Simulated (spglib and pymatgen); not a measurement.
A powder of Rb2MgF4 is tetragonal.

Simulated powder pattern, Ag Kα, λ = 0.560885 Å (kinematic, ideal powder, no thermal factors, no anomalous dispersion; the 18 strongest lines at most, above 1 %, up to 2θ = 30°):

```tsv
2θ (°)	I/Imax (%)
8.29	20
9.34	18
10.60	100
11.25	74
12.19	17
14.04	27
14.65	66
15.94	55
18.03	24
18.51	12
19.19	43
21.30	30
22.62	18
25.33	14
26.13	14
26.72	14
27.05	18
29.83	12
```

Q: Assign Miller indices and find the cell.

A: Centring I, a = b = 4.0447 Å, c = 13.7717 Å, α = β = γ = 90.00°. Lines: 8.29° (101), 9.34° (004), 10.60° (103), 11.25° (110), 12.19° (112), 14.04° (006), 14.65° (114), 15.94° (200), 18.03° (116), 18.51° (204), 19.19° (213), 21.30° (206), 22.62° (220), 25.33° (310), 26.13° (1 1 10), 26.72° (226), 27.05° (314), 29.83° (323). The structure behind the pattern has space group I4/mmm (No. 139); the lines alone need not fix it.

The structure is the DFT-relaxed one (GGA, GGA+U or r2SCAN) of Materials Project entry mp-8861. Worked out with spglib and pymatgen to 0.01 Å.
